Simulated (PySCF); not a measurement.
Gas-phase reaction: 3 H2SiNH + C6H6 + 3 CH4 = 3 (CH3)3N + 3 Si

Computed with PySCF (xtb for GFN2) and rigid-rotor harmonic-oscillator thermochemistry at 1 bar. † marks an energy on the PBE0/def2-TZVP geometry and frequencies; other levels use their own. MP2 freezes the core. 6-31G* has spherical d functions here. Open shells (unrestricted): Si (multiplicity 3, electronic degeneracy 9); the rest are closed-shell singlets. GFN2 has no spin-polarisation term. Spin-orbit splitting is ignored; it lowers the true energy and changes the entropy of Si. H2SiNH: computed as isolated molecules; such fragments, hydroxides, amides, oligomers or adducts are transient or little studied in the gas. MP2 isn't extrapolated to the basis-set limit; its ΔH°(298 K) is 801.3 kJ in def2-SVP and 944.9 kJ in def2-TZVPP. The harmonic model lacks anharmonicity and excited electronic states, which grow with temperature; levels with a mode under 35 cm⁻¹ are left out. Internal rotation in (CH3)3N is treated as a harmonic vibration of one conformer, which makes the entropy rough.

```tsv
level	ΔE electronic, kJ	ΔH°(298 K), kJ	ΔS°(298 K), J/K	ΔG°(2500 K), kJ
GFN2-xTB	1129	1211	-196	1683
HF/6-31G*	362	463	-195	945
HF/def2-TZVP†	524	614	-194	1084
MP2/def2-TZVPP†	856	945	-194	1415
PBE/def2-SVP	754	838	-196	1305
PBE/def2-TZVP†	846	936	-194	1406
PBE0/def2-SVP†	668	757	-194	1227
LDA/def2-TZVP†	836	926	-194	1396
ωB97M-V/def2-TZVP†	824	913	-194	1383
```
ΔH° is lowest at HF/6-31G* and highest at GFN2-xTB. No reference value is set beside these.
